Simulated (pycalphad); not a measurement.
# Effect of Sn content in Al-Sn

All values are pycalphad results on the COST 507 light-alloy database (1999) (1 atm), not direct measurements. These are 1990s assessments: newer ones move some temperatures and phases. Amounts are mole fractions of atoms.

Problem. One of these alloys has its liquidus at 825 K, its solidus at 502 K, and holds liquid 0.63, fcc 0.37 at 600 K. Which?
A) Al-55.56Sn (wt.%)
B) Al-43.22Sn (wt.%)
C) Al-86.36Sn (wt.%)
D) Al-64.8Sn (wt.%)

Solution. C, Al-86.36Sn (wt.%). The others: Al-43.22Sn (wt.%), liquidus 877, solidus 502; Al-55.56Sn (wt.%), liquidus 868, solidus 502; Al-64.8Sn (wt.%), liquidus 864, solidus 502
